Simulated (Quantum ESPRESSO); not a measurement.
```
CELL_PARAMETERS angstrom
      0.00000     4.29946     4.29946
      4.29946     0.00000     4.29946
      4.29946     4.29946     0.00000
ATOMIC_POSITIONS crystal
  K  0.75000 0.75000 0.75000
  K  0.25000 0.25000 0.25000
  Li 0.50000 0.50000 0.50000
  Sb 0.00000 0.00000 0.00000
  F  0.74400 0.25600 0.25600
  F  0.25600 0.74400 0.74400
  F  0.25600 0.74400 0.25600
  F  0.74400 0.25600 0.74400
  F  0.25600 0.25600 0.74400
  F  0.74400 0.74400 0.25600
```
The geometry is a computed Materials Project entry, not a measured one. It is K2LiSbF6 in Fm-3m; whether this form has been observed was not checked. Stability against distortions was not tested.

A lattice sum over point charges, one formal value an element (K +1, Li +1, Sb +3, F -1), with no Sternheimer factor, costs far less than a self-consistent run. Taken along the main axis of each site's self-consistent tensor, it gives:

```tsv
site	V along that axis, point charges (a.u.)
F (atoms 5, 6, 7, 8, 9, 10)	0.076
```

Question: How do the values of PBE PAW (JTH datasets; density from pw.x of a modified build of Quantum ESPRESSO, gradients reconstructed from it by a script) compare?

Answer: 
```csv
site,"Vzz, PAW (a.u.)",PAW over point charges
F,0.573,7.6
```
  Cores are frozen. Against all-electron runs on small test molecules, this scheme's |Vzz| missed by −6 to +4 % (−29 % in KF) on F.
